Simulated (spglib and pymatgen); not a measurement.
The cell below is in an arbitrary setting: basis, origin, orientation and order of atoms are not standard.

```cif
data_Bi4O24Pd2Se8
_chemical_formula_sum 'Bi4 O24 Pd2 Se8'
_space_group_name_H-M_alt 'P 1'
_space_group_IT_number 1
_cell_length_a 13.41380
_cell_length_b 11.24710
_cell_length_c 11.02134
_cell_angle_alpha 72.392
_cell_angle_beta 96.188
_cell_angle_gamma 33.021
loop_
_space_group_symop_operation_xyz
  'x, y, z'
loop_
_atom_site_label
_atom_site_type_symbol
_atom_site_fract_x
_atom_site_fract_y
_atom_site_fract_z
_atom_site_occupancy
Bi1 Bi 0.04253 0.09964 0.56883 1
Bi2 Bi 0.34433 0.98404 0.37063 1
Bi3 Bi 0.28753 0.85464 0.06883 1
Bi4 Bi 0.58933 0.73904 0.87063 1
O1 O 0.18013 0.12724 0.72893 1
O2 O 0.68693 0.72544 0.47303 1
O3 O 0.37533 0.20294 0.68243 1
O4 O 0.47013 0.83724 0.22893 1
O5 O 0.45173 0.71144 0.71053 1
O6 O 0.68043 0.99314 0.96313 1
O7 O 0.19363 0.60334 0.97633 1
O8 O 0.91643 0.52144 0.03563 1
O9 O 0.72463 0.41734 0.11703 1
O10 O 0.34723 0.09064 0.53563 1
O11 O 0.90723 0.42134 0.32243 1
O12 O 0.16173 0.00144 0.21053 1
O13 O 0.94493 0.11324 0.96643 1
O14 O 0.71543 0.31724 0.40383 1
O15 O 0.28463 0.74804 0.90383 1
O16 O 0.45153 0.96084 0.97303 1
O17 O 0.95143 0.84554 0.47633 1
O18 O 0.18193 0.39634 0.18243 1
O19 O 0.43823 0.23534 0.46313 1
O20 O 0.44993 0.44234 0.25703 1
O21 O 0.18033 0.87784 0.46643 1
O22 O 0.25653 0.63574 0.75703 1
O23 O 0.93003 0.39854 0.82243 1
O24 O 0.70183 0.44014 0.61703 1
Pd1 Pd 0.31593 0.41934 0.71973 1
Pd2 Pd 0.31593 0.41934 0.21973 1
Se1 Se 0.23023 0.37024 0.46643 1
Se2 Se 0.40163 0.46844 0.97303 1
Se3 Se 0.94073 0.48064 0.67133 1
Se4 Se 0.03753 0.01164 0.26813 1
Se5 Se 0.89503 0.70544 0.96643 1
Se6 Se 0.59433 0.82704 0.17133 1
Se7 Se 0.69113 0.35804 0.76813 1
Se8 Se 0.73683 0.13324 0.47303 1
```

Problem. What is the symmetry of this crystal? Give space group, standard cell and sites.

Solution. Monoclinic, point group 2/m, Pearson symbol mP38; the primitive cell holds 38 atoms. Sites, in one of the equivalent choices of origin:

Space group P2₁/c (No. 14); a = 10.933 Å, b = 7.310 Å, c = 8.248 Å, α = γ = 90.00°, β = 109.79°

| atom | site | symmetry | x | y | z |
|---|---|---|---|---|---|
| Bi | 4e | 1 | 0.0931 | 0.6225 | 0.2440 |
| Pd | 2b | -1 | 0.5000 | 0.5000 | 0.5000 |
| Se | 4e | 1 | 0.1861 | 0.1732 | 0.1377 |
| Se | 4e | 1 | 0.3652 | 0.6676 | 0.1119 |
| O | 4e | 1 | 0.6570 | 0.0967 | 0.1943 |
| O | 4e | 1 | 0.1771 | 0.3823 | 0.4304 |
| O | 4e | 1 | 0.0721 | 0.3550 | 0.0813 |
| O | 4e | 1 | 0.5617 | 0.3789 | 0.3183 |
| O | 4e | 1 | 0.0933 | 0.0114 | 0.1960 |
| O | 4e | 1 | 0.2026 | 0.7154 | 0.0185 |

Coordinates from mp-1201497 of the Materials Project (computed, not measured). (spglib and pymatgen; tolerance 0.01 Å.)
